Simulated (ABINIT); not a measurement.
ABINIT 10.0.3, DFT, PBE, plane waves, JTH v2.0 PBE PAW: diamond-structure Si, atoms displaced (Si32), 32 atoms. Basis and mesh were picked for this test and aren't claimed converged.

```text
pseudos "Si.GGA_PBE-JTH.xml"
acell 3*1.0 Angstrom
rprim
  10.8620000000    0.0000000000    0.0000000000
   0.0000000000   10.8620000000    0.0000000000
   0.0000000000    0.0000000000    5.4310000000
natom 32
ntypat 1
znucl 14
typat
1 1 1 1 1 1 1 1 1 1 1 1 1 1 1 1 1 1 1 1 1 1 1 1 1 1 1 1 1 1
1 1
xred
   0.0036110000    0.0021000000    0.9913040000
   0.1249460000    0.1181180000    0.2441550000
   0.0027700000    0.2482350000    0.4956510000
   0.1194910000    0.3735970000    0.7430420000
   0.2490330000    0.0023100000    0.5020440000
   0.3792180000    0.1255620000    0.7607750000
   0.2483260000    0.2484240000    0.0017800000
   0.3778810000    0.3738350000    0.2411110000
   0.0033790000    0.4938640000    0.9922870000
   0.1263840000    0.6266730000    0.2461330000
   0.9994840000    0.7535050000    0.4944440000
   0.1249730000    0.8749000000    0.7549510000
   0.2486070000    0.4947070000    0.4947820000
   0.3800670000    0.6259580000    0.7425730000
   0.2539310000    0.7515370000    0.9964210000
   0.3700220000    0.8721020000    0.2575210000
   0.4995210000    0.0037860000    0.9951000000
   0.6278440000    0.1218240000    0.2474170000
   0.4960130000    0.2501520000    0.5023180000
   0.6248620000    0.3732760000    0.7483560000
   0.7498850000    0.9969760000    0.5015300000
   0.8768520000    0.1240930000    0.7439650000
   0.7502330000    0.2496240000    0.9931500000
   0.8762340000    0.3735660000    0.2634670000
   0.4976600000    0.5061430000    0.0061490000
   0.6249440000    0.6253620000    0.2449380000
   0.4951490000    0.7511730000    0.5002280000
   0.6288310000    0.8709390000    0.7483150000
   0.7481540000    0.5012200000    0.5035560000
   0.8709520000    0.6279590000    0.7482240000
   0.7498700000    0.7492580000    0.9923980000
   0.8740010000    0.8741940000    0.2588100000
ecut 15.0
pawecutdg 30.0
pawovlp -1
nband 80
ngkpt 1 1 1
nshiftk 1
shiftk 0 0 0
nstep 100
tolvrs 1e-09
chkprim 0
chksymtnons 0
chksymbreak 0
occopt 1
diemac 12
prtwf 0
prtden 0
prteig 0
prtebands 0
timopt -2
paral_kgb 1
np_spkpt 1
npband 4
npfft 1
bandpp 20
wfoptalg 114
```

The program reports k-points after symmetry: 1, bands: 80, symmetry operations: 1.

Hardware: AMD EPYC (Zen 5), 96 cores on 1 socket, no SMT, 12 L3 cache groups.

Wall times, medians of two to five repeats, each run alone on the node (launch to exit). Processes are pinned to neighbouring cores unless said otherwise. Build: conda-forge: MPICH, OpenBLAS, FFTW3, no OpenMP, no ScaLAPACK. Other compilers and libraries give other times. Scratch files lie in a memory file system.

Started as
```bash
OMP_NUM_THREADS=1 mpirun -np 4 abinit run.abi
```
(4 ranks, nline = 4 (default)) it takes 10 s and 10 SCF iterations.

**Question.** Estimate the wall time with nline = 2.

**Answer.** About 22 s (2 runs within 1 %): 2.2× as long. The largest move is in potentials (rhotov, setvtr, PAW on-site terms): 3.7 s to 11 s. Building the potential (rhotov) goes from 2.7 s to 9.5 s, most of the change. SCF iterations go from 10 to 33. Change in the result: energy under 0.001 meV/atom, forces (largest component) 0.038 meV/Å, pressure equal as printed.
